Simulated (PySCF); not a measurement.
SMILES [CH3][GeH2][OH] (B3LYP/def2-SVP optimised geometry):

```
9

Ge    -0.474    -1.115     0.000
C     -1.159    -2.104     1.552
O     -1.077     0.577     0.000
H     -1.019    -1.691    -1.320
H      1.077    -1.115     0.000
H     -0.787    -1.667     2.492
H     -0.832    -3.154     1.505
H     -2.259    -2.076     1.562
H     -0.685     1.115     0.700
```

Level of theory: B3LYP/def2-TZVP (PySCF).

Task: What are the frontier orbital energies and the dipole moment?

Result: HOMO-2 -9.51 eV, HOMO-1 -8.73 eV, HOMO -7.87 eV, LUMO 0.15 eV, LUMO+1 0.81 eV; dipole moment 1.89 D.

On the same geometry PBE/def2-TZVP run with PySCF gives HOMO-2 -8.25 eV, HOMO-1 -7.51 eV, HOMO -6.57 eV, LUMO -0.42 eV, LUMO+1 0.36 eV; dipole moment 1.81 D.

Meta-Löwdin charges at B3LYP/def2-TZVP: Ge1 0.76, C2 -0.55, O3 -0.74, H4 -0.08, H5 -0.10, H6 0.12, H7 0.13, H8 0.13, H9 0.33.
